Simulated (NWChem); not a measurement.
Molecule: C$_{3}$H$_{6}$BCl; SMILES C=CB(C)Cl

```xyz
11

B     -0.2028     0.0703     0.0000
Cl     0.4451     1.7203     0.0000
C     -1.7565    -0.1361     0.0000
H     -2.0617    -0.7263    -0.8812
H     -2.3226     0.8046     0.0000
H     -2.0617    -0.7263     0.8812
C      0.8368    -1.0852     0.0000
C      0.4852    -2.3809     0.0000
H      1.9061    -0.8410     0.0000
H      1.2235    -3.1904     0.0000
H     -0.5656    -2.6915     0.0000
```
Atoms are numbered in this order, from 1.

This is a stationary point of PBE0/def2-SVP (NWChem), point group Cs. 

Task: Is it a minimum? If not, what does it relax to?

Result: No. It has an imaginary frequency of 87i cm⁻¹. Following that mode (on a finer grid) lowers the energy by 0.4 kcal/mol and ends, with real frequencies alone, at point group Cs:
```xyz
11

B     -0.2155     0.0159    -0.1015
Cl     0.4100     1.6680    -0.2886
C     -1.7694    -0.1644    -0.0608
H     -2.2161     0.2452    -0.9825
H     -2.1923     0.4342     0.7637
H     -2.1068    -1.2038     0.0563
C      0.8406    -1.1164     0.0064
C      0.5146    -2.4111     0.1511
H      1.9052    -0.8558    -0.0365
H      1.2698    -3.2013     0.2262
H     -0.5292    -2.7395     0.2010
```
